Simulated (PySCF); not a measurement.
Gas-phase reaction: 2 H3SiGeH3 + GeH2 → 2 SiH3 + Ge3H8

Computed with PySCF and rigid-rotor harmonic-oscillator thermochemistry at 1 bar. † marks an energy on the PBE0/def2-TZVP geometry and frequencies; other levels use their own. CCSD(T) freezes the core. 6-31G* has spherical d functions here. Open shells (unrestricted): SiH3 (multiplicity 2); the rest are closed-shell singlets. B3LYP is the form with VWN-RPA correlation. Ge: all electrons, no relativistic terms. GeH2: computed as isolated molecules; such fragments, hydroxides, amides, oligomers or adducts are transient or little studied in the gas. CCSD(T) isn't extrapolated to the basis-set limit.

| level | ΔH°(298 K), kJ |
|---|---|
| B3LYP/6-31G* | ? |
| BLYP/def2-TZVP† | 133 |
| CCSD(T)/def2-SVP† | ? |
| HF/def2-TZVP† | ? |
| M06-2X/def2-TZVP† | 114 |
| PBE/def2-TZVP† | ? |
| PBE0/def2-TZVP | 107 |
| ωB97X-V/def2-TZVP† | 131 |

Complete the blanks.


- B3LYP/6-31G*, ΔH°(298 K), kJ: 133
- CCSD(T)/def2-SVP†, ΔH°(298 K), kJ: 109
- HF/def2-TZVP†, ΔH°(298 K), kJ: 65
- PBE/def2-TZVP†, ΔH°(298 K), kJ: 114
